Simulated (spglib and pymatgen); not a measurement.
**TiNbC2 structure problem**

A powder of TiNbC₂ is trigonal.

Simulated powder pattern, Cu Kα, λ = 1.54184 Å (kinematic, ideal powder, no thermal factors, no anomalous dispersion; the 18 strongest lines at most, above 1 %, up to 2θ = 90°):

```csv
2θ (°),I/Imax (%)
17.40,23
33.57,15
35.12,86
35.22,29
40.81,100
44.67,7.4
53.90,3.8
59.01,31
59.14,30
62.03,5.3
69.63,2.0
70.56,11
70.62,22
70.74,11
74.23,15
74.46,4.9
84.09,2.8
88.41,9.7
```

Question: What lattice and cell parameters give these lines?

Answer: Centring R, a = b = 3.1304 Å, c = 15.2901 Å, α = β = 90.00°, γ = 120.00°. Lines: 17.40° (0003), 33.57° (1 0 -1 1), 35.12° (0 1 -1 2), 35.22° (0006), 40.81° (1 0 -1 4), 44.67° (0 1 -1 5), 53.90° (1 0 -1 7), 59.01° (1 1 -2 0), 59.14° (0 1 -1 8), 62.03° (1 1 -2 3), 69.63° (0 2 -2 1), 70.56° (2 0 -2 2), 70.62° (1 1 -2 6), 70.74° (1 0 -1 10), 74.23° (0 2 -2 4), 74.46° (0 0 0 12), 84.09° (1 1 -2 9), 88.41° (2 0 -2 8). The structure behind the pattern has space group R-3m, hexagonal axes (No. 166); the lines alone need not fix it.

Structure: Materials Project mp-1216707, relaxed with DFT. Analysis: spglib and pymatgen, 0.01 Å.
